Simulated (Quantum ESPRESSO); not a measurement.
Output of a Quantum ESPRESSO run (abridged):

```
     Message from routine setup:
     using ibrav=0 with symmetry is DISCOURAGED, use correct ibrav instead
     G-vector sticks info
     --------------------
     sticks:   dense  smooth     PW     G-vecs:    dense   smooth      PW
     Sum         955     757    235                19195    13731    2277

     bravais-lattice index     =            0
     lattice parameter (alat)  =       8.2749  a.u.
     unit-cell volume          =     400.6510 (a.u.)^3
     number of atoms/cell      =            2
     number of atomic types    =            2
     number of electrons       =        18.00
     number of Kohn-Sham states=           13
     kinetic-energy cutoff     =      40.0000  Ry
     charge density cutoff     =     200.0000  Ry
     scf convergence threshold =      1.0E-10
     mixing beta               =       0.7000
     number of iterations used =            8  plain     mixing
     Exchange-correlation= SLA  PW   PSX  PSC
                           (   1   4  10   8   0   0   0)

     crystal axes: (cart. coord. in units of alat)
               a(1) = (   0.000000   0.707107   0.707107 )
               a(2) = (   0.707107   0.000000   0.707107 )
               a(3) = (   0.707107   0.707107   0.000000 )

     reciprocal axes: (cart. coord. in units 2 pi/alat)
               b(1) = ( -0.707107  0.707107  0.707107 )
               b(2) = (  0.707107 -0.707107  0.707107 )
               b(3) = (  0.707107  0.707107 -0.707107 )

     ./hg_pbesol_v1.uspp.F.UPF
     Pseudo is Ultrasoft + core correction, Zval = 12.0
     Using radial grid of  985 points,  6 beta functions with:
     Q(r) pseudized with  8 coefficients,  rinner =    2.000   2.000   2.000
                                                       2.000   2.000

     ./se_pbesol_v1.uspp.F.UPF
     Pseudo is Ultrasoft + core correction, Zval =  6.0
     Using radial grid of  877 points,  6 beta functions with:
     Q(r) pseudized with  8 coefficients,  rinner =    1.300   1.300   1.300
                                                       1.300   1.300

     atomic species   valence    mass     pseudopotential
     Hg               12.00   200.59200     Hg( 1.00)
     Se                6.00    78.97100     Se( 1.00)

     24 Sym. Ops. (no inversion) found

   Cartesian axes

     site n.     atom                  positions (alat units)
         1        Hg     tau(   1) = (   0.0000000   0.0000000   0.0000000  )
         2        Se     tau(   2) = (   1.0606602   1.0606602   1.0606602  )

   Crystallographic axes

     site n.     atom                  positions (cryst. coord.)
         1        Hg     tau(   1) = (  0.0000000  0.0000000  0.0000000  )
         2        Se     tau(   2) = (  0.7500000  0.7500000  0.7500000  )

     number of k points=    16  Marzari-Vanderbilt smearing, width (Ry)=  0.0100
                       cart. coord. in units 2pi/alat
        k(    1) = (   0.0000000   0.0000000   0.0000000), wk =   0.0092593
        k(    2) = (   0.1178511   0.1178511  -0.1178511), wk =   0.0740741
        k(    3) = (   0.2357023   0.2357023  -0.2357023), wk =   0.0740741
   [... 13 lines left out ...]

     Dense  grid:    19195 G-vectors     FFT dimensions: (  40,  40,  40)

     Smooth grid:    13731 G-vectors     FFT dimensions: (  36,  36,  36)

     Initial potential from superposition of free atoms

     starting charge      17.9999, renormalised to      18.0000

     Self-consistent Calculation

     iteration #  1     ecut=    40.00 Ry     beta= 0.70
     Davidson diagonalization with overlap

---- Real-time Memory Report at c_bands before calling an iterative solver
           110 MiB given to the printing process from OS
            27 MiB allocation reported by mallinfo(arena+hblkhd)
------------------
     ethr =  1.00E-02,  avg # of iterations =  3.8

     Threshold (ethr) on eigenvalues was too large:
     Diagonalizing with lowered threshold

     Davidson diagonalization with overlap

---- Real-time Memory Report at c_bands before calling an iterative solver
           118 MiB given to the printing process from OS
            32 MiB allocation reported by mallinfo(arena+hblkhd)
------------------
     ethr =  3.68E-04,  avg # of iterations =  2.0

     total energy              =    -150.82559044 Ry
     estimated scf accuracy    <       0.06787434 Ry

     iteration #  2     ecut=    40.00 Ry     beta= 0.70
     Davidson diagonalization with overlap

---- Real-time Memory Report at c_bands before calling an iterative solver
           123 MiB given to the printing process from OS
            36 MiB allocation reported by mallinfo(arena+hblkhd)
------------------
     ethr =  3.77E-04,  avg # of iterations =  2.2

     total energy              =    -150.84177399 Ry
     estimated scf accuracy    <       0.05533014 Ry

     iteration #  3     ecut=    40.00 Ry     beta= 0.70
     Davidson diagonalization with overlap

---- Real-time Memory Report at c_bands before calling an iterative solver
           123 MiB given to the printing process from OS
            37 MiB allocation reported by mallinfo(arena+hblkhd)
------------------
     ethr =  3.07E-04,  avg # of iterations =  2.3

     total energy              =    -150.85417095 Ry
     estimated scf accuracy    <       0.00065931 Ry

   [... 3 blocks of this kind left out ...]

     iteration #  7     ecut=    40.00 Ry     beta= 0.70
     Davidson diagonalization with overlap

---- Real-time Memory Report at c_bands before calling an iterative solver
           125 MiB given to the printing process from OS
            39 MiB allocation reported by mallinfo(arena+hblkhd)
------------------
     ethr =  5.05E-10,  avg # of iterations =  4.6

     total energy              =    -150.85434923 Ry
     estimated scf accuracy    <          8.8E-09 Ry

     iteration #  8     ecut=    40.00 Ry     beta= 0.70
     Davidson diagonalization with overlap

---- Real-time Memory Report at c_bands before calling an iterative solver
           125 MiB given to the printing process from OS
            39 MiB allocation reported by mallinfo(arena+hblkhd)
------------------
     ethr =  4.88E-11,  avg # of iterations =  3.7

     End of self-consistent calculation

          k = 0.0000 0.0000 0.0000 (  1687 PWs)   bands (ev):

    -7.6299  -1.3671  -1.3671  -1.3671  -0.7023  -0.7023   4.3742   5.5168
     5.5168   5.5168  10.9910  10.9910  10.9910

     occupation numbers
     1.0000   1.0000   1.0000   1.0000   1.0000   1.0000   1.0000   0.1869
     0.1869   0.1869   0.0000   0.0000   0.0000

          k = 0.1179 0.1179-0.1179 (  1735 PWs)   bands (ev):

    -7.5270  -1.3210  -1.3210  -1.3101  -0.7044  -0.7044   3.1878   5.2730
     5.2730   6.2230  10.5422  11.3208  11.3208

     occupation numbers
     1.0000   1.0000   1.0000   1.0000   1.0000   1.0000   1.0000   1.0833
     1.0833   0.0000   0.0000   0.0000   0.0000

   [... 14 blocks of this kind left out ...]

     the Fermi energy is     5.4659 ev

!    total energy              =    -150.85434923 Ry
     estimated scf accuracy    <          1.3E-11 Ry
     smearing contrib. (-TS)   =       0.00024374 Ry
     internal energy E=F+TS    =    -150.85459297 Ry

     The total energy is F=E-TS. E is the sum of the following terms:
     one-electron contribution =     -30.40637335 Ry
     hartree contribution      =      28.02908079 Ry
     xc contribution           =     -68.08755559 Ry
     ewald contribution        =     -80.38974482 Ry

     convergence has been achieved in   8 iterations

     Forces acting on atoms (cartesian axes, Ry/au):

     atom    1 type  1   force =     0.00000000   -0.00000000   -0.00000000
     atom    2 type  2   force =     0.00000000    0.00000000    0.00000000

     Total force =     0.000000     Total SCF correction =     0.000000

          total   stress  (Ry/bohr**3)                   (kbar)     P=      -12.46
  -0.00008471  -0.00000000   0.00000000          -12.46       -0.00        0.00
  -0.00000000  -0.00008471   0.00000000           -0.00      -12.46        0.00
   0.00000000   0.00000000  -0.00008471            0.00        0.00      -12.46

   JOB DONE.
```

Q: Reconstruct the input of this run.

A: Other spellings and defaults could give the same log, and not every line can be read from it. The input that was run (DFT, PBEsol, plane waves, GBRV 1.5 ultrasoft (PBESOL) pseudopotentials):

```fortran
&CONTROL
 calculation = 'scf',
 prefix = 'HgSe',
 outdir = './work',
 pseudo_dir = './',
 verbosity = 'high',
 tprnfor = .true.,
 tstress = .true.,
/
&SYSTEM
 ibrav = 0,
 nat = 2,
 ntyp = 2,
 ecutwfc = 40,
 ecutrho = 200,
 occupations = 'smearing',
 smearing = 'marzari-vanderbilt',
 degauss = 0.0099958,
/
&ELECTRONS
 conv_thr = 1e-10,
/
ATOMIC_SPECIES
Hg   200.5920  hg_pbesol_v1.uspp.F.UPF
Se    78.9710  se_pbesol_v1.uspp.F.UPF
ATOMIC_POSITIONS {angstrom}
Hg    0.0000000000    0.0000000000    0.0000000000
Se    4.6444875000    4.6444875000    4.6444875000
K_POINTS {automatic}
6 6 6  0 0 0
CELL_PARAMETERS {bohr}
   0.0000000000     5.8512062428     5.8512062428
   5.8512062428     0.0000000000     5.8512062428
   5.8512062428     5.8512062428     0.0000000000
```

The starting cell comes from a database of computed structures (which also holds hypothetical and non-ambient phases and stackings), without a prior relaxation at this level. The run gives no clean gap (levels at the Fermi energy touch, overlap or are partly filled at this smearing), which alone does not show that the compound is a metal.
